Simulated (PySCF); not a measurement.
Gas-phase reaction: 2 AgI = Ag₂ + I₂

Method: PySCF energies (xtb for GFN2) plus ideal-gas RRHO corrections (1 bar). † marks an energy on the PBE0/def2-TZVP geometry and frequencies; other levels use their own. All species are closed-shell singlets. Ag, I: scalar-relativistic def2 core potential, no spin-orbit coupling.

GFN2-xTB gives ΔH°(298 K) = 125 kJ.

### Question
What do r2SCAN/def2-TZVP†, PBE/def2-TZVP†, PBE/def2-SVP give?

### Answer
r2SCAN/def2-TZVP†: 150 kJ; PBE/def2-TZVP†: 122 kJ; PBE/def2-SVP: 134 kJ. For scale, ΔH°(298 K) is 125 kJ at this level, 179 kJ at ωB97M-V/def2-TZVP†, and runs from 110 to 238 kJ over the 18 levels computed († marks an energy on the PBE0/def2-TZVP geometry).
